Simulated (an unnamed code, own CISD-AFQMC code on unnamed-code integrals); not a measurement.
H2AlBCl, SMILES `[AlH2][B-]Cl` (singlet; the order of the spin states depends on the level) (charge -1, multiplicity 1). This singlet lies 0.08 eV below the relaxed triplet at the level frozen-core CCSD(T)/aug-cc-pVTZ // B3LYP-D3(BJ)/def2-TZVPD (unnamed code); other levels give the other order.

Cartesian coordinates (Å):
```xyz
5

Al    -0.7837     0.0262    -0.2423
B      1.1429    -0.0405     0.2850
Cl     2.8879    -0.1275     0.0105
H     -1.6837    -1.2903     0.0214
H     -1.5634     1.4321    -0.0746
```
Charge -1, spin multiplicity 1.

Frozen-core correlation energies in aug-cc-pVDZ at a geometry from B3LYP-D3(BJ)/def2-TZVPD, on an HF energy of -727.22684 Ha (<S^2> = 0.00, restricted and unstable towards unrestricted orbitals). Wave-function levels are from the unnamed code, the walk from an own CISD-AFQMC code on the unnamed code integrals (time step 0.005/Ha, trial state from CCSD amplitudes, largest double 0.09).

| level | correlation energy (mHa) |
|---|---|
| MP2 | -314.5 |
| CCSD | -357.3 |
| CCSD(T) | -371.9 |

What correlation energy does phaseless AFQMC give, and where does it lie among these levels?

-373.1 ± 0.4 mHa (one standard error). AFQMC minus each level: MP2 -58.6 mHa, CCSD -15.8 mHa, CCSD(T) -1.2 mHa.
